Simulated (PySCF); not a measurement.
Gas-phase reaction: 2 C3H6 (propylene) + 3 H2 → 6 CH3

Computed with PySCF (xtb for GFN2) and rigid-rotor harmonic-oscillator thermochemistry at 1 bar. The comparison is the NASA 1993 polynomial table, which mixes measured and estimated data. † marks an energy on the PBE0/def2-TZVP geometry and frequencies; other levels use their own. Open shells (unrestricted): CH3 (multiplicity 2); the rest are closed-shell singlets. GFN2 has no spin-polarisation term.

GFN2-xTB gives ΔH°(298 K) = 1187.2 kJ.

What does BLYP/def2-TZVP† give, and where does the table lie?

BLYP/def2-TZVP†: 792.1 kJ. Table: 842.0 kJ.
